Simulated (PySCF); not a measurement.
Gas-phase reaction: 2 BCl3.NH3 + BH → 3 BHCl2 + 2 NH2

Method: PySCF energies (xtb for GFN2) plus ideal-gas RRHO corrections (1 bar). † marks an energy on the PBE0/def2-TZVP geometry and frequencies; other levels use their own. MP2 and CCSD(T) freeze the core. 6-31G* has spherical d functions here. Open shells (unrestricted): NH2 (multiplicity 2); the rest are closed-shell singlets. GFN2 has no spin-polarisation term. B3LYP is the form with VWN-RPA correlation. Adducts (BCl3.NH3) have no counterpoise correction, and HF, PBE, BLYP, B3LYP and PBE0 lack dispersion. BCl3.NH3: computed as isolated molecules; such fragments, hydroxides, amides, oligomers or adducts are transient or little studied in the gas. MP2 isn't extrapolated to the basis-set limit. CCSD(T) isn't extrapolated to the basis-set limit.

```json
[
 {"level": "B3LYP/6-31G*", "ΔH°(298 K), kJ": "193"},
 {"level": "B3LYP/def2-TZVP†", "ΔH°(298 K), kJ": "174"},
 {"level": "CCSD(T)/def2-SVP†", "ΔH°(298 K), kJ": "___"},
 {"level": "GFN2-xTB", "ΔH°(298 K), kJ": "___"},
 {"level": "MP2/def2-SVP†", "ΔH°(298 K), kJ": "___"},
 {"level": "MP2/def2-TZVPP†", "ΔH°(298 K), kJ": "293"},
 {"level": "PBE/def2-SVP", "ΔH°(298 K), kJ": "261"},
 {"level": "PBE0/def2-SVP†", "ΔH°(298 K), kJ": "___"},
 {"level": "r2SCAN/def2-TZVP†", "ΔH°(298 K), kJ": "201"}
]
```

**Question.** Some entries are withheld; supply them.

**Answer.** 
- CCSD(T)/def2-SVP†, ΔH°(298 K), kJ: 256
- GFN2-xTB, ΔH°(298 K), kJ: 212
- MP2/def2-SVP†, ΔH°(298 K), kJ: 279
- PBE0/def2-SVP†, ΔH°(298 K), kJ: 267
